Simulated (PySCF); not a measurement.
Gas-phase reaction: 2 B₃N₃Cl₃H₃ = 3 BCl₂ + 3 BH₂ + 3 N₂

Method: PySCF energies plus ideal-gas RRHO corrections (1 bar). † marks an energy on the PBE0/def2-TZVP geometry and frequencies; other levels use their own. MP2 freezes the core. Open shells (unrestricted): BCl₂ (multiplicity 2), BH₂ (multiplicity 2); the rest are closed-shell singlets. MP2 isn't extrapolated to the basis-set limit.

```json
[
 {"level": "BLYP/def2-TZVP†", "ΔH°(298 K), kJ": "?"},
 {"level": "HF/def2-TZVP†", "ΔH°(298 K), kJ": "2368"},
 {"level": "M06-2X/def2-TZVP†", "ΔH°(298 K), kJ": "2903"},
 {"level": "MP2/def2-SVP†", "ΔH°(298 K), kJ": "2869"},
 {"level": "PBE/def2-SVP", "ΔH°(298 K), kJ": "?"}
]
```

Task: What belongs in the gaps?

Result: 
- BLYP/def2-TZVP†, ΔH°(298 K), kJ: 2629
- PBE/def2-SVP, ΔH°(298 K), kJ: 2986
